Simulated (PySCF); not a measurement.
Gas-phase reaction: 2 GeH2Cl2 + 2 GeCl3 = 4 GeHCl + 3 Cl2

Method: PySCF energies (xtb for GFN2) plus ideal-gas RRHO corrections (1 bar). † marks an energy on the PBE0/def2-TZVP geometry and frequencies; other levels use their own. MP2 and CCSD(T) freeze the core. Open shells (unrestricted): GeCl3 (multiplicity 2); the rest are closed-shell singlets. GFN2 has no spin-polarisation term. B3LYP is the form with VWN-RPA correlation. Ge: all electrons, no relativistic terms. GeCl3, GeHCl: computed as isolated molecules; such fragments, hydroxides, amides, oligomers or adducts are transient or little studied in the gas. MP2 isn't extrapolated to the basis-set limit; its ΔH°(298 K) is 1288.6 kJ in def2-SVP and 1259.5 kJ in def2-TZVPP. CCSD(T) isn't extrapolated to the basis-set limit. The harmonic model lacks anharmonicity and excited electronic states, which grow with temperature; levels with a mode under 35 cm⁻¹ are left out.

```json
[
 {"level": "B3LYP/def2-TZVP†", "ΔE electronic, kJ": "1063", "ΔH°(298 K), kJ": "1036", "ΔS°(298 K), J/K": "452", "ΔG°(1800 K), kJ": "266"},
 {"level": "CCSD(T)/def2-SVP†", "ΔE electronic, kJ": "1203", "ΔH°(298 K), kJ": "1175", "ΔS°(298 K), J/K": "452", "ΔG°(1800 K), kJ": "406"},
 {"level": "GFN2-xTB", "ΔE electronic, kJ": "787", "ΔH°(298 K), kJ": "758", "ΔS°(298 K), J/K": "427", "ΔG°(1800 K), kJ": "32"},
 {"level": "MP2/def2-SVP†", "ΔE electronic, kJ": "1316", "ΔH°(298 K), kJ": "1289", "ΔS°(298 K), J/K": "452", "ΔG°(1800 K), kJ": "519"},
 {"level": "ωB97X-V/def2-TZVP†", "ΔE electronic, kJ": "1191", "ΔH°(298 K), kJ": "1163", "ΔS°(298 K), J/K": "452", "ΔG°(1800 K), kJ": "394"}
]
```
ΔH° is lowest at GFN2-xTB and highest at MP2/def2-SVP†. No reference value is set beside these.
